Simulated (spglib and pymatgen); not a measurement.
Total pair distribution g(r) of the ideal crystal, all pairs weighted alike, broadened by a Gaussian of σ = 0.08 Å:

(r (Å), g(r)): (3.1, 0.00); (3.2, 0.08); (3.3, 1.04); (3.4, 3.54); (3.5, 4.59); (3.6, 3.66); (3.7, 1.83); (3.8, 2.35); (3.9, 2.22); (4.0, 1.56); (4.1, 3.04); (4.2, 2.31); (4.3, 0.42); (4.4, 0.13); (4.5, 0.14); (4.6, 0.06); (4.7, 0.18); (4.8, 0.26); (4.9, 0.08); (5.0, 0.00); (5.1, 0.00); (5.2, 0.00); (5.3, 0.00); (5.4, 0.03); (5.5, 0.46); (5.6, 1.59); (5.7, 1.81); (5.8, 2.04); (5.9, 1.45); (6.0, 0.70)

Question: Pick the candidate that matches the pair distribution.
A. YbS, Fm-3m (No. 225), a = b = c = 5.6638 Å, α = β = γ = 90.00°
B. YbAg, Pm-3m (No. 221), a = b = c = 3.6438 Å, α = β = γ = 90.00°
C. Yb19Mg8, Im-3 (No. 204), a = b = c = 12.3906 Å, α = β = γ = 90.00°
D. YbTl, Pm-3m (No. 221), a = b = c = 3.8599 Å, α = β = γ = 90.00°

Answer: C, Yb19Mg8, Im-3 (No. 204), a = b = c = 12.3906 Å, α = β = γ = 90.00°

Other candidates: YbTl, DFT-relaxed, Materials Project mp-11576; YbAg, DFT-relaxed, Materials Project mp-2266; YbS, DFT-relaxed, Materials Project mp-1820.

Coordinates from mp-1193911 of the Materials Project (computed, not measured). Analysis: spglib and pymatgen, 0.01 Å.
